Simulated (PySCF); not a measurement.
Gas-phase reaction: CdF₂ → Cd + F₂

Energies from PySCF, thermal terms from the rigid-rotor harmonic-oscillator model, ideal gas at 1 bar. † marks an energy on the PBE0/def2-TZVP geometry and frequencies. CCSD(T) freezes the core. All species are closed-shell singlets. Cd: scalar-relativistic def2 core potential, no spin-orbit coupling. CCSD(T) isn't extrapolated to the basis-set limit; its ΔH°(298 K) is 476.7 kJ in def2-SVP and 485.5 kJ in def2-TZVPP. The harmonic model lacks anharmonicity and excited electronic states, which grow with temperature; levels with a mode under 35 cm⁻¹ are left out.

ΔH° and ΔS° at 298 K: BLYP/def2-TZVP† 449 kJ, 107 J/K; CCSD(T)/def2-SVP† 477 kJ, 107 J/K; HF/def2-TZVP† 531 kJ, 107 J/K; M06-2X/def2-TZVP† 504 kJ, 107 J/K.

With the heat capacities included, give log10 K (1 bar) at 500, 600, 800, 1000, 1600 K from BLYP/def2-TZVP†, CCSD(T)/def2-SVP†, HF/def2-TZVP†, M06-2X/def2-TZVP†.


| T (K) | BLYP/def2-TZVP† | CCSD(T)/def2-SVP† | HF/def2-TZVP† | M06-2X/def2-TZVP† |
|---|---|---|---|---|
| 500 | -41.4 | -44.2 | -50.0 | -47.1 |
| 600 | -33.6 | -36.0 | -40.7 | -38.3 |
| 800 | -23.8 | -25.6 | -29.2 | -27.4 |
| 1000 | -18.0 | -19.4 | -22.3 | -20.9 |
| 1600 | -9.3 | -10.2 | -12.0 | -11.1 |
